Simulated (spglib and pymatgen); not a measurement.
## Ca(GaO2)2: a form to analyse

The cell below is in an arbitrary setting: basis, origin, orientation and order of atoms are not standard.

```xyz
28
Lattice="2.0893 -0.3278 2.1710 -0.0649 8.0160 5.5038 -7.3374 -4.4467 6.3898" Properties=species:S:1:pos:R:3 pbc="T T T"
Ca    -0.0725    -0.0299     2.9048
Ca    -2.3986     2.7275     7.6752
Ca    -7.0808     0.5474     9.7365
Ca    -4.8170    -1.9687     5.0624
Ga    -5.3719     3.0959    12.7078
Ga    -0.8481     5.2195     6.5593
Ga    -1.6879     5.4941     9.5245
Ga    -1.3918     0.2309     6.3294
Ga    -4.8372     0.3549     7.5482
Ga    -1.0793     2.4667     4.2506
Ga    -4.5015     3.1710     9.7659
Ga    -4.9713    -2.1039     9.4216
O      0.3820     2.4621     2.8437
O     -4.8027    -0.0751     9.5657
O     -2.5059    -0.9920     5.1014
O      0.9017     6.0077     7.1100
O     -5.0058    -1.6740     7.4042
O     -0.6590     4.1909     8.3377
O     -2.8531     0.2355     7.7364
O     -2.4639     1.7966     5.4819
O     -3.4377     4.7058     8.9739
O     -4.0628     4.0583    11.5932
O     -7.0215    -3.8174     6.9048
O     -4.8763     2.3961     7.8940
O     -1.8769     6.5226     7.7462
O      0.0348     3.6896     5.4787
O     -0.0072     0.9010     5.0981
O     -5.8106     2.2086    10.8804
```

Question: Find the space group, the conventional cell and the occupied Wyckoff positions.

Answer: Orthorhombic, point group mmm, Pearson symbol oP28; the primitive cell holds 28 atoms. Sites, in one of the equivalent choices of origin:

Space group Pnma (No. 62); a = 9.239 Å, b = 3.031 Å, c = 10.698 Å, α = β = γ = 90.00°

```json
[
 {"atom": "Ca", "site": "4c", "symmetry": ".m.", "x": "0.2428", "y": "0.2500", "z": "0.6542"},
 {"atom": "Ga", "site": "4c", "symmetry": ".m.", "x": "0.0647", "y": "0.2500", "z": "0.8885"},
 {"atom": "Ga", "site": "4c", "symmetry": ".m.", "x": "0.0819", "y": "0.2500", "z": "0.3956"},
 {"atom": "O", "site": "4c", "symmetry": ".m.", "x": "0.0823", "y": "0.2500", "z": "0.0721"},
 {"atom": "O", "site": "4c", "symmetry": ".m.", "x": "0.0275", "y": "0.7500", "z": "0.2836"},
 {"atom": "O", "site": "4c", "symmetry": ".m.", "x": "0.3822", "y": "0.2500", "z": "0.0228"},
 {"atom": "O", "site": "4c", "symmetry": ".m.", "x": "0.2959", "y": "0.2500", "z": "0.3381"}
]
```

Coordinates from mp-4959 of the Materials Project (computed, not measured). Analysis: spglib and pymatgen, 0.01 Å.
